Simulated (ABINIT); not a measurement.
Worked example: self-consistent single point of Ge (R-3m, 2 atoms in the cell) in ABINIT.

Level of theory: PBE, norm-conserving pseudopotentials (PseudoDojo nc-sr-05 PBE standard) (plane waves; ABINIT 10.0.3).

```
CELL_PARAMETERS angstrom
      0.00000     2.84314     2.84314
      2.84314     0.00000     2.84314
      2.84314     2.84314     0.00000
ATOMIC_POSITIONS crystal
  Ge 0.00508 0.00508 0.00508
  Ge 0.25000 0.25000 0.25000
```

Reference input (self-consistent single point, DFT, PBE, plane waves, norm-conserving pseudopotentials (PseudoDojo nc-sr-05 PBE standard)): pseudos = [Ge.upf]; ecut = 39 Ha; occopt = 3; tsmear = 0.01 eV; ngkpt = 3 3 3; nshiftk = 1; shiftk = 0 0 0; potentials = PseudoDojo nc-sr-05 PBE standard; nband = 19; kptopt = 2; nstep = 50; tolvrs = 1e-11. This run's input differs from it in these lines:

```diff
@@ -20,3 +20,3 @@
 tsmear 0.01 eV
-nband 19
+nband 14
 kptopt 2
```

Output, abridged:

```
--- !BeginCycle
solver: {iscf: 7, nstep: 50, nline: 4, wfoptalg: 0, }
tolerances: {tolvrs: 1.00E-11, }
...

     iter   Etot(hartree)      deltaE(h)  residm     vres2
 ETOT  1  -171.14083312280    -1.711E+02 1.084E+00 5.452E+03
 ETOT  2  -177.75450684442    -6.614E+00 1.415E-01 6.062E+03
 ETOT  3  -178.42527279825    -6.708E-01 2.381E-02 1.497E+03
 ETOT  4  -178.52749036269    -1.022E-01 2.571E-02 7.193E+02
 ETOT  5  -178.56633628206    -3.885E-02 4.173E-04 3.990E+02
   [... 41 lines left out ...]
 ETOT 47  -178.61377601898    -9.075E-08 7.401E-07 1.201E-02
 ETOT 48  -178.61377626491    -2.459E-07 1.931E-06 8.378E-03
 ETOT 49  -178.61377625523     9.681E-09 8.550E-07 9.137E-03
 ETOT 50  -178.61377619737     5.786E-08 1.935E-06 9.376E-03

 Cartesian components of stress tensor (hartree/bohr^3)
  sigma(1 1)= -1.71031875E-04  sigma(3 2)= -3.33918370E-05
  sigma(2 2)= -2.02742881E-04  sigma(3 1)= -2.49175722E-05
  sigma(3 3)= -2.12731153E-04  sigma(2 1)= -4.88385726E-05
 scprqt:  WARNING -
  nstep=   50 was not enough SCF cycles to converge;
  potential residual=  9.376E-03 exceeds tolvrs=  1.000E-11

 ----iterations are completed or convergence reached----

 reduced coordinates (array xred) for    2 atoms
       0.005076999995      0.005076999995      0.005076999995
       0.249999999995      0.249999999995      0.249999999995
   [... lines left out ...]
 Fermi (or HOMO) energy (hartree) =   0.16339   Average Vxc (hartree)=  -0.36327
 Fermi (or HOMO) energy (eV) =   4.44610   Average Vxc (eV)=  -9.88506
   [... lines left out ...]
 prteigrs : prtvol=0 or 1, do not print more k-points.

--- !EnergyTerms
kinetic             :  1.34104835722454E+02
hartree             :  5.58278018995717E+01
xc                  : -4.36654949034113E+01
Ewald energy        : -9.82434003479955E+01
psp_core            :  5.58062581025430E+00
local_psp           : -1.38018512584660E+02
non_local_psp       : -9.41996317935798E+01
internal            : -1.78613776197366E+02
'-kT*entropy'       : -3.64669308250355E-16
total_energy        : -1.78613776197366E+02
total_energy_eV     : -4.86032802679066E+03
band_energy         : -1.55969072569330E+01
...

-Cartesian components of stress tensor (GPa)         [Pressure=  5.7519E+00 GPa]
- sigma(1 1)= -5.03193064E+00  sigma(3 2)= -9.82421596E-01
- sigma(2 2)= -5.96490049E+00  sigma(3 1)= -7.33100161E-01
- sigma(3 3)= -6.25876556E+00  sigma(2 1)= -1.43688017E+00

 Calculation completed.
```

The run ended unconverged after 50 iterations. 

The starting cell has typed, rounded lattice constants, without a prior relaxation at this level. Its lattice was rescaled by up to half a per cent. One atom was moved a little off its site on purpose.

Cost on one core of a shared machine: roughly 70 s.
